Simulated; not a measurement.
# Parameter sweep on AuCl (P4_2/mmc, 4 atoms in the cell)

```xyz
4
Lattice="3.3475 0.0000 0.0000 0.0000 3.3475 0.0000 0.0000 0.0000 5.8942" Properties=species:S:1:pos:R:3 pbc="T T T"
Au     0.0000     1.6737     0.0000
Au     1.6737     0.0000     2.9471
Cl     0.0000     0.0000     1.4736
Cl     0.0000     0.0000     4.4207
```

Base run A: PBE, self-consistent single point.

Its settings: basis.ecutwfc = 420 eV; kpoints.mp_grid.grid = 8 8 5; hamiltonian.xc = pbe; hamiltonian.pseudopotentials = {kind: paw} (the program's default PAW files); scf.occupations.method = fermi_dirac; scf.occupations.width = 0.136 eV.

The starting cell was generated: these elements placed on a structure prototype, without a prior relaxation; it need not be a known phase or ordering of this composition. Its lattice was rescaled by a random factor within 2.5 % of one. In the base run, with a pressure of about 66 GPa the cell is away from its equilibrium volume at this level. The program's pressure includes its estimate of the finite-basis (Pulay) stress. The run gives no clean gap (levels at the Fermi energy touch, overlap or are partly filled at this smearing), which alone does not show that the compound is a metal.

ΔF is the free energy per atom less that of run A. 

Run A gave: pressure (GPa) 66.09; TS (meV/atom) 16.9; k-points 45.

Runs:
- B: kpoints.mp_grid.grid, scf.occupations.width = 6 6 3, 0.03 eV
- C: kpoints.mp_grid.grid, scf.occupations.width = 6 6 3, 0.1 eV
- D: kpoints.mp_grid.grid, scf.occupations.width = 6 6 3, 0.3 eV
- E: kpoints.mp_grid.grid, scf.occupations.width = 7 7 4, 0.03 eV
- F: kpoints.mp_grid.grid, scf.occupations.width = 7 7 4, 0.1 eV
- G: kpoints.mp_grid.grid, scf.occupations.width = 7 7 4, 0.3 eV
- H: kpoints.mp_grid.grid, scf.occupations.width = 8 8 5, 0.03 eV
- I: kpoints.mp_grid.grid, scf.occupations.width = 8 8 5, 0.1 eV
- J: kpoints.mp_grid.grid, scf.occupations.width = 8 8 5, 0.3 eV
- K: kpoints.mp_grid.grid, scf.occupations.width = 9 9 6, 0.03 eV
- L: kpoints.mp_grid.grid, scf.occupations.width = 9 9 6, 0.1 eV
- M: kpoints.mp_grid.grid, scf.occupations.width = 9 9 6, 0.3 eV

Q: What does run L change against A?

A: The free energy goes up by 2.3 meV/atom and the pressure goes from 66.09 to 66.22 GPa.

Q: What does run E change against A?

A: The free energy rises by 3.0 meV/atom and the pressure moves little (66.09 to 66.08 GPa).

Q: What does run H change against A?

A: The free energy rises by 8.1 meV/atom and the pressure goes from 66.09 to 66.25 GPa.

| run | ΔF (meV/atom) | pressure (GPa) | TS (meV/atom) | k-points |
|---|---|---|---|---|
| A | 0.00 | 66.09 | 16.9 | 45 |
| B | 8.4 | 66.88 | 1.0 | 20 |
| C | 4.2 | 66.63 | 8.5 | 20 |
| D | -31.9 | 65.87 | 85.4 | 20 |
| E | 3.0 | 66.08 | 0.5 | 30 |
| F | 0.33 | 66.00 | 6.8 | 30 |
| G | -33.9 | 65.61 | 83.0 | 30 |
| H | 8.1 | 66.25 | 0.7 | 45 |
| I | 3.9 | 66.16 | 9.3 | 45 |
| J | -33.0 | 65.67 | 84.7 | 45 |
| K | 6.3 | 66.36 | 1.1 | 60 |
| L | 2.3 | 66.22 | 8.2 | 60 |
| M | -33.4 | 65.65 | 83.9 | 60 |

Keys are those of the program.
